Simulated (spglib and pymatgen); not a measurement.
Simulated powder pattern, Co Kα, λ = 1.79026 Å (kinematic, ideal powder, no thermal factors, no anomalous dispersion; the 14 strongest lines at most, above 1 %, up to 2θ = 90°):

```csv
2θ (°),I/Imax (%)
26.50,6.3
26.57,11
37.64,23
37.88,100
38.23,24
46.62,10
47.12,11
54.58,14
54.73,29
68.09,21
68.19,10
68.58,10
68.87,18
80.96,16
```

**Question.** Which structure gives this pattern?
A) LaCoO3, Pnma (No. 62), a = 5.4674 Å, b = 7.8097 Å, c = 5.5501 Å, α = β = γ = 90.00°
B) LaCrO3, Pnma (No. 62), a = 5.5057 Å, b = 7.7860 Å, c = 5.5198 Å, α = β = γ = 90.00°
C) LaScO3, Pnma (No. 62), a = 5.8035 Å, b = 8.1023 Å, c = 5.6851 Å, α = β = γ = 90.00°
D) LaInO3, Pnma (No. 62), a = 5.9538 Å, b = 8.2542 Å, c = 5.7362 Å, α = β = γ = 90.00°

**Answer.** A, LaCoO3, Pnma (No. 62), a = 5.4674 Å, b = 7.8097 Å, c = 5.5501 Å, α = β = γ = 90.00°

Other candidates: LaInO3, DFT-relaxed, Materials Project mp-11623; LaCrO3, DFT-relaxed, Materials Project mp-19281; LaScO3, DFT-relaxed, Materials Project mp-31116.

Structure: Materials Project mp-1185232, relaxed with DFT. (spglib and pymatgen; tolerance 0.01 Å.)
